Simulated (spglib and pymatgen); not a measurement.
```cif
data_Al16Mn8Sm2
_chemical_formula_sum 'Sm2 Mn8 Al16'
_space_group_name_H-M_alt 'I4/mmm'
_space_group_IT_number 139
_space_group_name_Hall '-I 4 2'
_cell_length_a 8.83297
_cell_length_b 8.83297
_cell_length_c 4.95210
_cell_angle_alpha 90.000
_cell_angle_beta 90.000
_cell_angle_gamma 90.000
loop_
_atom_site_label
_atom_site_type_symbol
_atom_site_symmetry_multiplicity
_atom_site_Wyckoff_symbol
_atom_site_fract_x
_atom_site_fract_y
_atom_site_fract_z
_atom_site_occupancy
Sm1 Sm 2 a 0.00000 0.00000 0.00000 1
Mn1 Mn 8 f 0.25000 0.25000 0.25000 1
Al1 Al 8 j 0.00000 0.22018 0.50000 1
Al2 Al 8 i 0.00000 0.34277 0.00000 1
```

Question: Do the factor-group analysis of the Γ-point phonons.

Answer: Point group 4/mmm, 13 atoms in the primitive cell, 39 modes. Γ = 2A1g + 2A2g + 2B1g + 2B2g + 2Eg + A1u + 5A2u + 2B1u + 3B2u + 8Eu. Acoustic: A2u + Eu. IR active: 4A2u + 7Eu. Raman active: 2A1g + 2B1g + 2B2g + 2Eg. Silent: 2A2g + A1u + 2B1u + 3B2u. (Labels as in phonopy's character tables, standard setting.)

Structure: Materials Project mp-972569, relaxed with DFT. Worked out with spglib and pymatgen to 0.01 Å.
